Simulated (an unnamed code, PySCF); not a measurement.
System: C2H2Cl2, charge 0, multiplicity 1. 
Coordinates optimised at B3LYP-D3(BJ)/def2-TZVP (unnamed code):
```xyz
6

C     -1.7321    -0.0381     0.2072
C     -0.4194    -0.0092     0.0502
Cl     0.5580    -1.4386     0.0439
Cl     0.4690     1.4611    -0.1668
H     -2.3035     0.8781     0.2047
H     -2.2465    -0.9781     0.3396
```
Charge 0, spin multiplicity 1.

Total electronic energies in hartree. Cores are frozen in the correlated levels unless marked. Spin-orbit coupling is left out. Non-relativistic. CBS(X,Y): correlation extrapolated as X^-3; Hartree-Fock from the larger set. [CCSD(T)-MP2]/basis is that difference in the basis named.

The Hartree-Fock reference is unstable (checked in the largest basis), which strains HF and MP2. 

```csv
level,program,energy (Eh)
HF/6-31G*,unnamed code,-995.82575
HF/aug-cc-pV(D+d)Z,unnamed code,-995.88786
HF/def2-TZVPD,PySCF,-995.91766
HF/cc-pV(Q+d)Z,unnamed code,-995.94473
RI-HF/aug-cc-pV(T+d)Z,unnamed code,-995.93385
PBE-D4/def2-TZVPD,unnamed code + dftd4,-997.37551
BLYP-D4/def2-TZVPD,unnamed code + dftd4,-997.81980
r2SCAN-D3(BJ)/def2-TZVPD,unnamed code + dftd3,-997.73699
r2SCAN-D4/def2-TZVPD,unnamed code + dftd4,-997.73678
PBE0/def2-TZVP,unnamed code,-997.44489
CAM-B3LYP/def2-TZVPD,unnamed code,-997.82488
B2GP-PLYP-D3(BJ)/def2-TZVPD,unnamed code + dftd3,___
RI-MP2/aug-cc-pV(Q+d)Z,unnamed code,-996.71155
"RI-MP2/CBS(aug-cc-pV(T+d)Z,aug-cc-pV(Q+d)Z)",unnamed code,-996.7491
SCS-MP2/6-31G*,unnamed code,-996.32853
SCS-MP2/aug-cc-pV(T+d)Z,unnamed code,-996.63904
SCS-MP2/cc-pVTZ,unnamed code,-996.61855
CCSD/STO-3G,unnamed code,-985.24352
CCSD/6-31G,unnamed code,-996.03810
CCSD(T)/aug-cc-pV(T+d)Z,unnamed code,-996.72594
"RI-MP2/CBS(cc-pV(T+d)Z,cc-pV(Q+d)Z)+[CCSD(T)-MP2]/cc-pV(D+d)Z",unnamed code,-996.8070
"RI-MP2/CBS(cc-pV(T+d)Z,cc-pV(Q+d)Z)+[CCSD(T)-MP2]/cc-pV(Q+d)Z",unnamed code,-996.8211
"CCSD(T)/CBS(cc-pV(T+d)Z,cc-pV(Q+d)Z)",unnamed code,-996.8202
```

Q: Fill in the missing entries.

A: 
- B2GP-PLYP-D3(BJ)/def2-TZVPD, energy (Eh): -997.40593
